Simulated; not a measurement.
# Transmission past a defect: armchair graphene nanoribbon (N = 6, H edges), Ni in place of one C, part 4 of 4

What does the defect do to the conductance?

DFT PBE, plane waves, PAW; relaxation of a wire's period (the session's first sound run).

So far, conductance of the lead as this run defines it (G₀): step 3 (bands of the perfect wire) 9.4e-10.

## Step 5: The open system

This step: DFT PBE, plane waves, PAW; transmission of a junction in a wire.

The cell is now read as a scatterer between two semi-infinite leads, named by two sites one period apart. The scattering states in its self-consistent potential are matched to the leads' states at each energy. One point across is taken, as for a wire in vacuum.

Contents of input.yaml:

```yaml
crystal:
  lattice:
    - [15.002, 0.0, 0.0]
    - [0.0, 7.0, 0.0]
    - [0.0, 0.0, 30.1827202293]
  atoms:
    - { symbol: C, position: [0.296865116, 0.5, 0.001011032] }
    - { symbol: C, position: [0.458616958, 0.5, 6.2146e-05] }
    - { symbol: C, position: [0.623195498, 0.5, 0.999758743] }
    - { symbol: C, position: [0.296865116, 0.5, 0.046608016] }
    - { symbol: C, position: [0.458616958, 0.5, 0.047556902] }
    - { symbol: C, position: [0.623195498, 0.5, 0.047860304] }
    - { symbol: H, position: [0.767085672, 0.5, 0.055454004] }
    - { symbol: H, position: [0.232914328, 0.5, 0.063593615] }
    - { symbol: C, position: [0.376804502, 0.5, 0.071187315] }
    - { symbol: C, position: [0.541383042, 0.5, 0.071490717] }
    - { symbol: C, position: [0.703134884, 0.5, 0.072439603] }
    - { symbol: C, position: [0.376804502, 0.5, 0.119288876] }
    - { symbol: C, position: [0.541383042, 0.5, 0.118985473] }
    - { symbol: C, position: [0.703134884, 0.5, 0.118036587] }
    - { symbol: H, position: [0.232914328, 0.5, 0.126882576] }
    - { symbol: H, position: [0.767085672, 0.5, 0.135022186] }
    - { symbol: C, position: [0.296865116, 0.5, 0.143868175] }
    - { symbol: C, position: [0.458616958, 0.5, 0.142919288] }
    - { symbol: C, position: [0.623195498, 0.5, 0.142615886] }
    - { symbol: C, position: [0.296865116, 0.5, 0.189465158] }
    - { symbol: C, position: [0.458616958, 0.5, 0.190414045] }
    - { symbol: C, position: [0.623195498, 0.5, 0.190717447] }
    - { symbol: H, position: [0.767085672, 0.5, 0.198311147] }
    - { symbol: H, position: [0.232914328, 0.5, 0.206450758] }
    - { symbol: C, position: [0.376804502, 0.5, 0.214044458] }
    - { symbol: C, position: [0.541383042, 0.5, 0.21434786] }
    - { symbol: C, position: [0.703134884, 0.5, 0.215296746] }
    - { symbol: C, position: [0.376804502, 0.5, 0.262146019] }
    - { symbol: C, position: [0.541383042, 0.5, 0.261842616] }
    - { symbol: C, position: [0.703134884, 0.5, 0.26089373] }
[... 76 atom lines left out ...]
    - { symbol: C, position: [0.703134884, 0.5, 0.929582461] }
    - { symbol: C, position: [0.376804502, 0.5, 0.976431733] }
    - { symbol: C, position: [0.541383042, 0.5, 0.976128331] }
    - { symbol: C, position: [0.703134884, 0.5, 0.975179444] }
    - { symbol: H, position: [0.232914328, 0.5, 0.984025433] }
    - { symbol: H, position: [0.767085672, 0.5, 0.992165043] }
kpoints:
  mp_grid: { grid: [1, 1, 3] }
scf:
  occupations: { method: fermi_dirac, width: 0.05 }
hamiltonian:
  xc: pbe
output:
  transmission:
    e_range: [-1.26, 1.26]
    de: 0.035
    kmesh: [1, 1]
    reduced_basis: true
    leads: [[96, 0]]
  dos: { projected: true, e_range: [-4, 3] }
  write_potential: true
  write_density: true
  volumetric_format: npy
  elf: true
basis:
  ecutwfc: "350 eV"
```

Atom lines that are left out differ too.

The run is started by

```bash
$ dft run input.yaml --threads 4 --pin off --max-ram 16384MiB --backend cpu --events-out ev --progress --plain --runs-dir out
```

Numbers of over 12 decimals in the logs are rounded to 6 here.

The program printed:

```text
[...]
Crystal: 112 atoms, lattice volume = 3169.608 Å³
Basis set: ecut = 350 eV, 47165 PW (Γ)
Bands: 301, of which v1, the nominal top of the filled ones, is band 189 counted from 1 (188 counted from 0)
Symmetry: 1 space group operations
[...]
k-points: 2 of 3 (time reversal used)
[...]
SCF iter   1: F=—  HF=-27102.804136 eV  |F-HF|=—  |Δ(HF+E_count)|=         —  Δρ=5.78e-3  dr2=1.74e0  ethr=1.77e-3  ⟨swp⟩=5.0  Hψ=2494  notcnv=0  defer=155
[...]
SCF iter  13: F=-27102.579860 eV  HF=-27102.579860 eV  |F-HF|=1.06e-7  |Δ(HF+E_count)|=   4.24e-7  Δρ=1.59e-6  dr2=4.83e-8  ethr=2.65e-11  ⟨swp⟩=29.5  Hψ=5080  notcnv=0
SCF 1 converged in 13 iterations: F = -27102.579860 eV  dr2 = 4.83e-8
[...]
transmission: 8 of 56 steps passed
transmission: 12 of 56 steps passed
[...]
transmission: 56 of 56 steps passed
WARN: The output density's exchange-correlation potential varies sharply where the density is thin. Do not read a vacuum level from v_tot or v_xc, or from such a field of the output density. On a cell that repeats whose density bears no net charge and no dipole along the vacuum's axis use v_es (v_loc + v_h of the components); under efield.dipole_correction with no amplitude use v_es + v_field, which holds any externa [...]
Second SCF, for the conductance: iteration 1, dr2 6.913e-7 eV
Second SCF, for the conductance: iteration 2, dr2 2.617e-7 eV
Second SCF, for the conductance: iteration 3, dr2 8.267e-8 eV
Second SCF, for the conductance: iteration 4, dr2 4.327e-7 eV
Second SCF, for the conductance: iteration 5, dr2 9.751e-8 eV
transmission: 8 of 56 steps passed
transmission: 12 of 56 steps passed
[...]
transmission: 56 of 56 steps passed
SCF converged after 13 iterations
Free energy (F): -27102.579860 eV
[...]
Internal energy: -27102.579568 eV  (E = F + TS)
E sigma→0 (E₀):  -27102.579714 eV
Entropy (-TS):   -0.000291 eV (-0.003 meV/atom)
Fermi energy:    -1.057665 eV
[...]
--- Band table (eV) ---
  k-point 0: bands = [... 185 lower, -2.5674, -2.4912, -1.7490, -1.4803, -0.6357, -0.4819, -0.4089, 0.3298, ... 108 higher]
  k-point 1: bands = [... 185 lower, -2.6970, -2.1725, -1.8563, -1.5119, -0.5961, -0.4709, -0.3160, -0.0107, ... 108 higher]
--- Transmission ---
  basis      : 769 plane waves across, 56 finite elements along
  points     : 1, standing for a mesh of 1 x 1
  unconverged: the k-mesh may be too coarse, since an axis without vacuum has one point: set a kmesh with more there, and mesh_tolerance
  filling    : by the input's occupations and mesh, since a second SCF (5 iterations) under fermi_dirac of width 0.025852 eV on a mesh of 1 x 1 x 7 was given up (it leaves the leads farther from neutral, as where the junction pins its level). The conductance of leads with a gap can be off by orders of magnitude
[...]
crystal 0  : C12H4, at the sites [96, 0], period 4.3118 Å, over 17.25 Å; its Hamiltonian steps by up to 20.2 meV
[...]
filled         : 30.5 meV over the level at which it is neutral
    channels       : 0.000000e0 a spin
[...]
slowest decay  : 0.0856 /Å at (0.0000, 0.0000)
  junction   : crystal 0 to crystal 0, 2.52 to 28.39 Å
    transmission   : 0.000000e0 a spin
    conductance    : 1.5089e4 S/m² at 300 K (1.4755e4 on every other energy)
    error estimate : 2.2 % from the energy spacing and 0.0 % from band edges of the leads and from resonances (wavevectors taken as independent; lower de), 197.0 % from the steps of its leads' Hamiltonians or their offsets (lay more layers), 57.0 % from the distance to neutral
    resistance     : 5.7643e7 Ω µm² beyond half of each lead's own
```

The job ended after 40 min (4 threads of Arm Neoverse V1, shared host; peak memory 10 GiB).

Numbers from this step:

```yaml
energy_at_zero_smearing: -27102.5797 eV
transmission_at_the_energy_nearest_the_fermi_level_one_spin: 0
step_of_the_lead_s_hamiltonian: 20.2 meV
slowest_decay_in_the_lead_at_the_energy_nearest_the_fermi_level: 0.0856 Å⁻¹
conductance_of_the_junction: 2.05e-10 G₀
```

Transmission, one spin against energy, zero at the Fermi level:

```
energy (eV)  transmission, one spin
      -1.26                   0.938
      -1.19                   0.930
      -1.12                   0.918
      -1.05                   0.900
      -0.98                   0.874
      -0.91                   0.833
      -0.84                   0.762
      -0.77                   0.635
      -0.70                   0.406
      -0.63                   0.102
      -0.59                 0.00921
      -0.53                       0
      -0.46                       0
      -0.39                       0
      -0.32                       0
      -0.24                       0
      -0.17                       0
      -0.10                       0
      -0.04                       0
       0.00                       0
       0.04                       0
       0.10                       0
       0.17                       0
       0.24                       0
       0.32                       0
       0.39                       0
       0.46                       0
       0.53                       0
       0.56                   0.251
       0.59                 0.00420
       0.63                   0.293
       0.70                   0.696
       0.77                   0.845
       0.84                   0.906
       0.91                   0.936
       0.98                   0.953
       1.05                   0.963
       1.12                   0.970
       1.19                   0.976
       1.26                   0.980
```

Open channels of the lead, one spin against energy, zero at the Fermi level:

energy (eV), open channels of the lead, one spin and a bar:
```
   -1.190       1.00 ##############################
   -1.085       1.00 ##############################
   -1.015       1.00 ##############################
   -0.910       1.00 ##############################
   -0.805       1.00 ##############################
   -0.700       1.00 ##############################
   -0.595       1.00 ##############################
   -0.490       0.00 
   -0.385       0.00 
   -0.315       0.00 
   -0.210       0.00 
   -0.105       0.00 
    0.000       0.00 
    0.105       0.00 
    0.210       0.00 
    0.315       0.00 
    0.385       0.00 
    0.490       0.00 
    0.595       1.00 ##############################
    0.700       1.00 ##############################
    0.805       1.00 ##############################
    0.910       1.00 ##############################
    1.015       1.00 ##############################
    1.085       1.00 ##############################
    1.190       1.00 ##############################
```

Projected DOS an atom over height of the atomic layer and energy from the Fermi level.  broadened by a Gaussian of 0.15 eV, since few k-points sample the long cell.

Ten even steps from '0' (0.00 states/eV) to '9' (1.14 states/eV), each cell a mean:
```
00000000101101000000000000000
00000000000000000000000000000
00000000000001100000000000000
00000000000005430000000000000
00000000000003320000000000000
00000000000000000000000000000
00000000000000000000000000000
00000000000002120000000000000
00000000000001120000000000000
00000000000000000000000000000
00000000000000000000000000000
00000000000000000000000000000
21111111111111201011111111110
21111111111111301121111111110
21111111111111301111011111110
11111111111011401101111111110
11011111111110601101111111100
11111111111110911110111111110
11101101011110911111111111010
21111111111111511111111111111
43333333322222512223333333321
53333333333333622333333333331
```
Columns: height of the atomic layer (Å) from 0.0162 to 30.1 (not evenly spaced); rows upwards: energy from the Fermi level (eV) from -3.98 to 1.47.

Valence density in the ca plane at fractional y = 0.510, with atoms of C and H within 0.2 Å of it. It is the smooth field of the valence electrons, not physical close to the nuclei.

Ten even steps from '0' (0.0 e/Å³) to '9' (1.9 e/Å³), each cell a mean:
```
00000000000000000000000000000000000000000000
00000000000000000000000000000000000000000000
00000000000000000000000000000000000000000000
00000000000000000000000000000000000000000000
00001100000100001100001100000000000000000000
30016731125830027631126720024321122100013211
30015988789720015988889620025776565210026876
42136987789842137987789732237865566421248976
87789841136987789731137987789621136765677521
86679842237986679842238976679732247753333110
41126998889731126988889731137988888520011111
42236986679842237976679742248975578631122111
98889831126998889731127998899621137987776310
86579842237976579842248976679742248975578631
41126998889731126988889731137988899621137987
53247975569953248975579842248975579842358965
99999731125999999721126999999621127999999521
75568830026975569720027975579620026765578510
21013620015520014620015410014520013210024410
00000000000000000000000000000000000000000000
00000000000000000000000000000000000000000000
00000000000000000000000000000000000000000000
00000000000000000000000000000000000000000000
00000000000000000000000000000000000000000000
```
Columns run along c (16.0 Å, from fractional 0.00 to 0.53 of the cell), rows up along a (15.0 Å). Atoms in or near the plane, at fractional coordinates: C at (0.00, 0.30), C at (0.05, 0.30), C at (0.05, 0.46), C at (0.05, 0.62), H at (0.06, 0.77), H at (0.06, 0.23), C at (0.07, 0.38), C at (0.07, 0.54), C at (0.07, 0.70), C at (0.12, 0.38), C at (0.12, 0.54), C at (0.12, 0.70), H at (0.13, 0.23), H at (0.14, 0.77) and more.

Electrostatic potential energy in the ca plane at fractional y = 0.510, with atoms of C and H within 0.2 Å of it. With pseudopotentials it is smooth inside the atoms' cores, unlike the true potential.

Ten even steps from '0' (-66 eV) to '9' (2 eV), each cell a mean:
```
99999999999999999999999999999999999999999999
99999999999999999999999999999999999999999999
99999999999999999999999999999999999999999999
99999999999999999999999999999999999999999999
99999999999999999999999999998999999899998999
69997799999999998899999999984689986489973689
89997326754899997225744799996225512699995126
78987436755789986225633689986226622689985226
04620489997336744789986115611589985116511689
25742578987557877899986326732578975236623689
89987104621589999999853589985115501589985116
78987436743689999999975689986336633689985337
03610389986104632799997215610589985115501689
25742578886336743688987446733578875337633689
89986104610489986115621589985115501589984016
78876436743578876336743578875336733578875347
03510489997103500589996104500589985005401699
36754589998546744689997447744689986447744699
99998479997899998589985799996479984799996489
99999999999999999999999999999999999999999999
99999999999999999999999999999999999999999999
99999999999999999999999999999999999999999999
99999999999999999999999999999999999999999999
99999999999999999999999999999999999999999999
```
Columns run along c (16.0 Å, from fractional 0.29 to 0.82 of the cell; values clipped at the 3rd and 97th percentile), rows up along a (15.0 Å). Atoms in or near the plane, at fractional coordinates: C at (0.33, 0.30), C at (0.33, 0.46), C at (0.33, 0.62), H at (0.35, 0.23), C at (0.36, 0.38), C at (0.36, 0.54), C at (0.40, 0.38), C at (0.40, 0.54), C at (0.43, 0.30), C at (0.43, 0.46), C at (0.48, 0.30), H at (0.49, 0.23), C at (0.50, 0.38), C at (0.50, 0.70) and more.

ELF in the ca plane at fractional y = 0.510, with atoms of C and H within 0.2 Å of it. It is the smooth field of the valence electrons, not physical close to the nuclei.

Ten even steps from '0' (0.00 × 1e-1) to '9' (9.97 × 1e-1), each cell a mean:
```
00000000000000000000000000000000000000000000
00000000000000000000000000000000000000000000
00000000000000000000000000000000000000000000
30014410002310002200001100036410015520036410
93059951027851058730015520289950059971289940
95179973358971179963357850399973379992399962
72047647865640047547855640157547745751167547
63247756757853357646756853257647746752257547
36843652136557766752247437834741147447735641
46755763247766656521147646746752257647646742
52136526843641123223666752147437734641156438
63247756656863346533567753257646746752258657
26843651136437855641136547834641146438734641
56655863347756656863247756646753258656647752
52136527843641136437844641146437834641146338
63347756656863347756656853358656646853358656
26842652136527833651136437833641146338724641
66657983058866657972169866657871179756658961
83159995179972159993189972169993299961279981
61027982038840028961059840048961069830048950
10002420002200002310013300003310013200003310
00000000000000000000000000000000000000000000
00000000000000000000000000000000000000000000
00000000000000000000000000000000000000000000
```
Columns run along c (16.0 Å, from fractional 0.29 to 0.82 of the cell), rows up along a (15.0 Å). Atoms in or near the plane, at fractional coordinates: C at (0.33, 0.30), C at (0.33, 0.46), C at (0.33, 0.62), H at (0.35, 0.23), C at (0.36, 0.38), C at (0.36, 0.54), C at (0.40, 0.38), C at (0.40, 0.54), C at (0.43, 0.30), C at (0.43, 0.46), C at (0.48, 0.30), H at (0.49, 0.23), C at (0.50, 0.38), C at (0.50, 0.70) and more.

The conductance is 2.0e-10 G₀, with 0 channels a spin open in the lead. The lead's Hamiltonian steps by 20.2 meV, which the program lets pass, though it counts in the error estimate. The largest term of the program's error estimate is 197 %, from the steps of its leads' Hamiltonians or their offsets.

## Step 6: Bands of the perfect wire

This step: DFT PBE, plane waves, PAW; channels and complex bands of a perfect wire; changed: output.transmission.temperature = 0.5, scf.max_iter = 75.

System of this step: armchair graphene nanoribbon (N = 6, H edges). The cell holds 16 atoms: 12 C and 4 H. Its edges and angles: a = 15.002 Å, b = 7.000 Å, c = 4.312 Å, α = 90.0°, β = 90.0°, γ = 90.0°. Vacuum lies along a and b. The structure's axis is c.

The input of the run on the perfect lead is made doubtful on purpose.

Contents of input.yaml:

```yaml
crystal:
  lattice:
    - [15.002, 0.0, 0.0]
    - [0.0, 7.0, 0.0]
    - [0.0, 0.0, 4.3118171756]
  atoms:
    - { symbol: C, position: [0.296865116, 0.5, 0.007077224] }
    - { symbol: C, position: [0.458616958, 0.5, 0.000435019] }
    - { symbol: C, position: [0.623195498, 0.5, 0.998311204] }
    - { symbol: C, position: [0.296865116, 0.5, 0.326256109] }
    - { symbol: C, position: [0.458616958, 0.5, 0.332898314] }
    - { symbol: C, position: [0.623195498, 0.5, 0.33502213] }
    - { symbol: H, position: [0.767085672, 0.5, 0.38817803] }
    - { symbol: H, position: [0.232914328, 0.5, 0.445155303] }
    - { symbol: C, position: [0.376804502, 0.5, 0.498311204] }
    - { symbol: C, position: [0.541383042, 0.5, 0.500435019] }
    - { symbol: C, position: [0.703134884, 0.5, 0.507077224] }
    - { symbol: C, position: [0.376804502, 0.5, 0.83502213] }
    - { symbol: C, position: [0.541383042, 0.5, 0.832898314] }
    - { symbol: C, position: [0.703134884, 0.5, 0.826256109] }
    - { symbol: H, position: [0.232914328, 0.5, 0.88817803] }
    - { symbol: H, position: [0.767085672, 0.5, 0.945155303] }
kpoints:
  mp_grid: { grid: [1, 1, 19] }
scf:
  occupations: { method: fermi_dirac, width: 0.05 }
  max_iter: 75
hamiltonian:
  xc: pbe
output:
  transmission:
    e_range: [-1.26, 1.26]
    de: 0.035
    kmesh: [1, 1]
    reduced_basis: true
    leads: [[0, 0]]
    temperature: 0.5
basis:
  ecutwfc: "350 eV"
```

The program printed:

```text
Error: invalid value for `output.transmission.temperature`: must be finite and ≥ 1.2; got 0.5 K
```

Wall time 0.04 s (4 threads); peak memory 0.065 GiB.

The run ended with an error.

The program's message: “Error: invalid value for `output.transmission.temperature`: must be finite and ≥ 1.2; got 0.5 K”

The change that led to it: output.transmission.temperature = 0.5.

## Step 7: What came out

| Item | Value |
| --- | --- |
| conductance of the perfect wire | 9.4e-10 G₀ |
| conductance, Ni in place of one C | 2.0e-10 G₀ (one error term of 197 %, so a rough value at best) |

In words: Summed over the computed window, 75 % of the lead's open channels pass the defect. The undoped leads have a gap, so the conductance at their level is exponentially small; the transmission in the bands is what a gate or doping would reach. Transport is coherent and elastic here: the atoms are frozen, so scattering by vibrations plays no part. One term of the program's error estimate for a conductance, of a junction or of the perfect wire, reaches 197 % in this session. A junction with open d shells ran without spin, after the few moments seeded in its relaxation died away; moments on all d atoms were not tried. A cutoff under the files' recommended one was taken to save time; its effect on T(E) was not tested here. The program marked the mesh across the current as unconverged: one point across may be too few, as where atoms come near their images or a face has no vacuum. The second SCF at the leads' temperature was given up in a run, so its level rests on the typed smearing.

[Logs are printed without paths, hosts, clocks, repeated set-up lines and the standing remarks that a program may print on its own settings, such as how far it seeks lower states.]

[Hosts, paths, dates, database ids (printed as entryN), source tags and the programs' standing remarks are cut or masked in the printed files.]
